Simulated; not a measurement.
Unnamed-code run on FeAl (P1, 2 atoms in the cell): self-consistent single point.

Method: LDA (PW92), default PAW files made with PBE (plane waves; the unnamed code).

```xyz
2
Lattice="2.9100 0.0000 0.0000 0.0000 2.9100 0.0000 0.0000 0.0000 2.9100" Properties=species:S:1:pos:R:3 pbc="T T T"
Al     1.4326     1.4570     1.4704
Fe     0.0224    -0.0020    -0.0154
```

Reference input (self-consistent single point, DFT, PBE, plane waves, default PAW files): kpoints.mp_grid.grid = 10 10 10; hamiltonian.xc = pbe; hamiltonian.pseudopotentials = {kind: paw} (the program's default PAW files); scf.occupations.method = gaussian; scf.occupations.width = 0.136 eV. This run's input differs from it in these lines:

Input for the unnamed code:
```diff
@@ -11,3 +11,3 @@
 hamiltonian:
-  xc: pbe
+  xc: lda
   pseudopotentials: { kind: paw }
```

Log, with long lists cut:

```
SCF iter   1: F=—  HF=-4933.516809 eV  |F-HF|=—  |Δ(HF+E_count)|=         —  Δρ=9.40e-3  dr2=8.46e-3  ethr=1.77e-3  ⟨swp⟩=4.2  Hψ=32412  notcnv=0
all-band conjugate gradients solve this SCF's bands
preconditioner: auto → none
SCF iter   2: F=—  HF=-4933.515467 eV  |F-HF|=—  |Δ(HF+E_count)|=   1.34e-3  Δρ=3.56e-3  dr2=1.25e-3  ethr=4.45e-5  ⟨swp⟩=2.4  Hψ=13592  notcnv=0
SCF iter   3: F=—  HF=-4933.515247 eV  |F-HF|=—  |Δ(HF+E_count)|=   2.20e-4  Δρ=7.14e-4  dr2=1.20e-4  ethr=6.57e-6  ⟨swp⟩=1.7  Hψ=10357  notcnv=0
SCF iter   4: F=—  HF=-4933.515222 eV  |F-HF|=—  |Δ(HF+E_count)|=   2.52e-5  Δρ=1.33e-4  dr2=3.74e-6  ethr=6.30e-7  ⟨swp⟩=1.1  Hψ=7161  notcnv=0
SCF iter   5: F=—  HF=-4933.515220 eV  |F-HF|=—  |Δ(HF+E_count)|=   2.20e-6  Δρ=6.52e-6  dr2=3.64e-9  ethr=1.97e-8  ⟨swp⟩=2.3  Hψ=9049  notcnv=0
SCF iter   6: F=-4933.515220 eV  HF=-4933.515220 eV  |F-HF|=1.62e-9  |Δ(HF+E_count)|=  4.71e-10  Δρ=4.32e-6  dr2=1.81e-9  ethr=1.91e-11  ⟨swp⟩=1.7  Hψ=21992  notcnv=0
SCF 1 converged in 6 iterations: F = -4933.515220 eV  dr2 = 1.81e-9
Free energy (F): -4933.515220 eV
Internal energy: -4933.487603 eV  (E = F + TS)
E sigma→0 (E₀):  -4933.501411 eV
Entropy (-TS):   -0.027617 eV (-13.808 meV/atom)
Fermi energy:    13.058131 eV
--- Forces (eV/Å), atoms counted from 1 ---
  atom   1  Al     0.28121353    -0.02499839    -0.19309571
  atom   2  Fe    -0.28122286     0.02499911     0.19310174
--- Stress (GPa, compression-positive) ---
      -17.023362      -0.023781      -0.183589
       -0.023781     -16.919919       0.016358
       -0.183589       0.016358     -16.968203
  P = ⅓ Tr σ = -16.9705 GPa (-169.705 kbar)
  The stress holds the Pulay correction. Without it, at fixed plane waves, as pw.x and ABINIT print it: P = -17.0893 GPa
```

The run converged in 6 iterations. Against the reference run the pressure goes from -6.73 to -16.97 GPa and the largest force goes from 0.383 to 0.342 eV/Å.

The starting cell has typed, rounded lattice constants, without a prior relaxation at this level. Its atoms were displaced at random from the sites of space group no. 221. Spin polarisation is off. With a pressure of about -17 GPa the cell is away from its equilibrium volume at this level. The unnamed code's pressure includes its estimate of the finite-basis (Pulay) stress.
